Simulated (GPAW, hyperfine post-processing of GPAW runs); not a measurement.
# LiFeF4: isotropic lines and sites in a paramagnetic 7Li spectrum

Calculated values: DFT, revPBE+U, plane-wave PAW, GPAW setups, collinear spin, scalar-relativistic (GPAW), contact and point-dipole shifts scaled to 298 K with Θ = 0 K (a pure Curie law); spin-only moments, above the ordering temperature.

```cif
data_structure
_symmetry_space_group_name_H-M 'P 1'
_symmetry_Int_Tables_number 1
_cell_length_a 4.9464
_cell_length_b 6.0908
_cell_length_c 6.2117
_cell_angle_alpha 60.663
_cell_angle_beta 70.884
_cell_angle_gamma 89.753
_cell_volume 151.35
loop_
_atom_site_label
_atom_site_type_symbol
_atom_site_fract_x
_atom_site_fract_y
_atom_site_fract_z
_atom_site_occupancy
Fe1 Fe 0.24881 0.17617 0.50079 1
Fe2 Fe 0.75023 0.83491 0.49963 1
F3 F 0.83192 0.99859 0.71062 1
F4 F 0.81204 0.52464 0.75208 1
F5 F 0.33279 0.80265 0.71157 1
F6 F 0.30875 0.23455 0.75364 1
F7 F 0.18656 0.48425 0.24603 1
F8 F 0.16785 0.01027 0.29079 1
F9 F 0.68745 0.77973 0.24636 1
F10 F 0.66709 0.20937 0.29063 1
Li11 Li 0.00323 0.50124 0.99687 1
Li12 Li 0.49752 0.00403 0.99952 1
```

7Li MAS at 7.05 T (116.7 MHz), 30 kHz, 298 K; contact and dipolar shift alone, no orbital or quadrupolar part; lines under 1.5 % of the strongest are left out. Lines of the NMR spectrum (strongest = 100):

| position (ppm) | intensity |
| --- | --- |
| -1160.1 | 3.9 |
| -903.0 | 13 |
| -645.8 | 37 |
| -388.7 | 69 |
| -131.5 | 93 |
| 125.6 | 100 |
| 382.8 | 94 |
| 639.9 | 72 |
| 897.1 | 65 |
| 1154.2 | 40 |
| 1411.4 | 48 |
| 1668.5 | 49 |
| 1925.7 | 53 |
| 2182.8 | 34 |
| 2439.9 | 17 |
| 2697.1 | 6.6 |
| 2954.2 | 2.1 |

**Question.** Which lines are isotropic ones rather than spinning sidebands, and which Li atoms give them?

Sidebands are spaced by 257 ppm (the spinning rate over the resonance of 116.7 MHz). An isotropic line need not be the tallest: it is the area-weighted centre of its own family of sidebands, and the one that stays put when the rate is changed. Isotropic shifts: 640 ppm for atom 11 and the 1 atom equivalent to it (6 Fe through links of 120 to 123° (4) and 134 to 136° (2)), reduced anisotropy 1904 ppm.

Wall times in the study that this comes from, which may hold more runs than are used here (GPAW, LiFeF4, 12 atoms), all on 4 MPI ranks of Arm Neoverse V2, shared host:

| run | level | k-mesh | cutoff | runs | wall time |
| --- | --- | --- | --- | --- | --- |
| SCF | revPBE+U, spin-polarised | 4×4×4 | 500 eV | 6 | 98 s to 2.5 min each |
| relaxation | revPBE+U, spin-polarised | 4×3×4 | 500 eV | 1 | 6.9 min |
| SCF | LDA+U, spin-polarised | 4×4×4 | 500 eV | 1 | 99 s |
| SCF | revPBE+U, spin-polarised | 4×4×4 | 650 eV | 1 | 2.8 min |

[Logs are printed without paths, hosts, clocks, repeated set-up lines and the standing remarks that a program may print on its own settings, such as how far it seeks lower states.]

[Hosts, paths, dates, database ids (printed as entryN), source tags and the programs' standing remarks are cut or masked in the printed files.]
